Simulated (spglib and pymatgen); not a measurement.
The cell below is in an arbitrary setting: basis, origin, orientation and order of atoms are not standard.

```
CELL_PARAMETERS angstrom
      0.00000     6.52150     6.30824
      7.67806     0.00000     6.30824
      0.00000     6.52150     0.00000
ATOMIC_POSITIONS crystal
  Cu 0.71980 0.05947 0.89704
  Cu 0.22068 0.55859 0.39616
  Cu 0.71980 0.55947 0.23046
  Cu 0.22068 0.05859 0.72958
  Ge 0.46494 0.30903 0.64293
  Ge 0.46494 0.80903 0.99429
  Hg 0.97424 0.30903 0.46055
  Hg 0.97424 0.80903 0.15807
  S  0.37597 0.30903 0.06742
  S  0.37597 0.80903 0.74774
  S  0.82075 0.30903 0.25196
  S  0.09948 0.03968 0.52726
  S  0.56078 0.57838 0.06596
  S  0.56078 0.07838 0.37958
  S  0.82075 0.80903 0.67364
  S  0.09948 0.53968 0.84088
```

### Question
Find the space group, the conventional cell and the occupied Wyckoff positions.

### Answer
Orthorhombic, point group mm2, Pearson symbol oP16; the primitive cell holds 16 atoms. Sites, in one of the equivalent choices of origin:

Space group Pmn2₁ (No. 31); a = 7.678 Å, b = 6.521 Å, c = 6.308 Å, α = 90.00°, β = 90.00°, γ = 90.00°

```tsv
atom	site	symmetry	x	y	z
Cu	4b	1	0.2496	0.1667	0.0234
Ge	2a	m..	0.0000	0.6757	0.0181
Hg	2a	m..	0.0000	0.3488	0.5274
S	4b	1	0.2693	0.1568	0.3833
S	2a	m..	0.0000	0.3402	0.9291
S	2a	m..	0.0000	0.7108	0.3739
```

Coordinates from mp-557574 of the Materials Project (computed, not measured). By spglib and pymatgen, symprec 0.01 Å.
